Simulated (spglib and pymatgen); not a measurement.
An unreduced description of a crystal follows.

```xyz
12
Lattice="-7.0205 7.0205 0.0000 -3.5102 -3.5102 3.0708 7.0205 0.0000 0.0000" Properties=species:S:1:pos:R:3 pbc="T T T"
O     -4.7000     4.1851     2.4742
O     -3.4899     1.8849     0.9388
O     -2.2799     0.6748     2.8421
O      0.0203    -0.5352     1.3067
O      0.0203     1.8849     1.3067
O      3.5306    -0.5352     0.9388
O     -4.7000     0.6748     2.8421
O     -9.3004     4.1851     2.4742
P      0.0203     0.6748     0.3550
P     -3.4899     0.6748     1.8904
Sm    -7.0002     4.1851     1.8904
Sm    -3.4899     4.1851     0.3550
```

### Question
What is the symmetry of this crystal? Give space group, standard cell and sites.

### Answer
Tetragonal, point group 4/mmm, Pearson symbol tI24; the primitive cell holds 12 atoms. Sites, in one of the equivalent choices of origin:

Space group I4₁/amd, origin choice 1 (No. 141); a = b = 7.0205 Å, c = 6.1417 Å, α = β = γ = 90.00°

```json
[
 {"atom": "Sm", "site": "4a", "symmetry": "-4m2", "x": "0.0000", "y": "0.0000", "z": "0.0000"},
 {"atom": "P", "site": "4b", "symmetry": "-4m2", "x": "0.0000", "y": "0.0000", "z": "0.5000"},
 {"atom": "O", "site": "16h", "symmetry": ".m.", "x": "0.3276", "y": "0.0000", "z": "0.0951"}
]
```

Coordinates from mp-1102486 of the Materials Project (computed, not measured). (spglib and pymatgen; tolerance 0.01 Å.)
